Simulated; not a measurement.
## ZnS structure problem

A model phase of ZnS is hexagonal.

Simulated powder pattern, Fe Kα, λ = 1.93735 Å (kinematic, ideal powder, no thermal factors, no anomalous dispersion; the 18 strongest lines at most, above 1 %, up to 2θ = 90°):

```
2θ (°)  I/Imax (%)
------  ----------
35.43          8.0
36.73           60
51.95          100
66.15           31
74.97          7.1
77.34          6.1
78.12          7.0
86.52           11
88.81           23
```

### Question
Index the lines and give the lattice centring and cell parameters.

### Answer
Centring P, a = 3.550 Å, b = 3.550 Å, c = 3.183 Å, α = 90.00°, β = 90.00°, γ = 120.00°. Lines: 35.43° (0001), 36.73° (1 0 -1 0), 51.95° (1 0 -1 1), 66.15° (1 1 -2 0), 74.97° (0002), 77.34° (1 1 -2 1), 78.12° (2 0 -2 0), 86.52° (1 0 -1 2), 88.81° (2 0 -2 1). The structure behind the pattern has space group P-6m2 (No. 187); the lines alone need not fix it.

Cell and atoms are relaxed ones (PBE, not spin-polarised, no dispersion term). The cell is a decorated prototype, which may or may not be a known phase. Analysis: spglib and pymatgen, 0.01 Å.
